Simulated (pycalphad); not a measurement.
## Effect of Mg content in Al-Mn-Mg

Computed with pycalphad from the COST 507 light-alloy database (1999), at 1 atm. These are 1990s assessments: newer ones move some temperatures and phases. Phase fractions are per mole of atoms. Diffusion is slow at the low end, where real alloys seldom reach equilibrium.

```json
[
 {"alloy": "Al-5.09Mn-1.44Mg (at.%)", "liquidus (K)": "1085", "first solid": "AL4MN", "solidus (K)": "900", "phases at 400 K": "AL12MN 0.66, FCC_A1 0.32, ALMG_BETA 0.02"},
 {"alloy": "Al-5.09Mn-2.89Mg (at.%)", "liquidus (K)": "1088", "first solid": "AL4MN", "solidus (K)": "868", "phases at 400 K": "AL12MN 0.66, FCC_A1 0.28, ALMG_BETA 0.06"},
 {"alloy": "Al-5.09Mn-5.78Mg (at.%)", "liquidus (K)": "1094", "first solid": "AL4MN", "solidus (K)": "805", "phases at 400 K": "AL12MN 0.66, FCC_A1 0.20, ALMG_BETA 0.14"},
 {"alloy": "Al-5.09Mn-8.67Mg (at.%)", "liquidus (K)": "1100", "first solid": "AL4MN", "solidus (K)": "753", "phases at 400 K": "AL12MN 0.66, ALMG_BETA 0.22, FCC_A1 0.12"},
 {"alloy": "Al-5.09Mn-17.34Mg (at.%)", "liquidus (K)": "1110", "first solid": "AL4MN", "solidus (K)": "724", "phases at 400 K": "ALMG_BETA 0.45, AL12MN 0.43, AL6MN 0.13"}
]
```

Database names, with the compositions (at.%) that they take in these runs: AL4MN: Al 80 Mn 20; AL6MN: Al 86 Mn 14; AL12MN: Al 92 Mn 8; ALMG_BETA: Al 61 Mg 39. FCC_A1 is fcc.
